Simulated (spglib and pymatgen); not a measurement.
**Sc2Si2Pt3 in Pbam**

Space group Pbam (No. 55); a = 6.3825 Å, b = 8.6899 Å, c = 4.0532 Å, α = 90.00°, β = 90.00°, γ = 90.00°

```tsv
atom	site	symmetry	x	y	z
Sc	4g	..m	0.3910	0.1695	0.0000
Si	4h	..m	0.0745	0.1492	0.5000
Pt	4h	..m	0.1915	0.4119	0.5000
Pt	2a	..2/m	0.0000	0.0000	0.0000
```

Task: List all atoms of the conventional cell.

Result: 14 atoms, in fractional coordinates:

```tsv
atom	x	y	z
Sc	0.1090	0.6695	0.0000
Sc	0.3910	0.1695	0.0000
Sc	0.6090	0.8305	0.0000
Sc	0.8910	0.3305	0.0000
Si	0.0745	0.1492	0.5000
Si	0.4255	0.6492	0.5000
Si	0.5745	0.3508	0.5000
Si	0.9255	0.8508	0.5000
Pt	0.1915	0.4119	0.5000
Pt	0.3085	0.9119	0.5000
Pt	0.6915	0.0881	0.5000
Pt	0.8085	0.5881	0.5000
Pt	0.0000	0.0000	0.0000
Pt	0.5000	0.5000	0.0000
```

The structure is the DFT-relaxed one (GGA, GGA+U or r2SCAN) of Materials Project entry mp-1104406. By spglib and pymatgen, symprec 0.01 Å.
